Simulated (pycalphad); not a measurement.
**Effect of Mg content in Cu-Mg**

Source of the numbers: pycalphad with the COST 507 light-alloy database (1999); pressure 1 atm. The data set is of 1999 and partly superseded. Amounts are mole fractions of atoms.

Problem. One of these alloys has its liquidus at 839 K, its solidus at 825 K, and holds CUMG2 0.92, LAVES_C15 0.08 at 550 K. Which?
A. Cu-10.65Mg (at.%)
B. Cu-42.6Mg (at.%)
C. Cu-85.2Mg (at.%)
D. Cu-63.9Mg (at.%)
E. Cu-31.95Mg (at.%)

Solution. D, Cu-63.9Mg (at.%). The others: Cu-10.65Mg (at.%), liquidus 1199, solidus 999; Cu-31.95Mg (at.%), liquidus 1073, solidus 1031; Cu-42.6Mg (at.%), liquidus 1035, solidus 825; Cu-85.2Mg (at.%), liquidus 776, solidus 760

Database names, with the compositions (at.%) that they take in these runs: LAVES_C15: Cu 65-69 Mg 31-35; CUMG2: Mg 67 Cu 33.
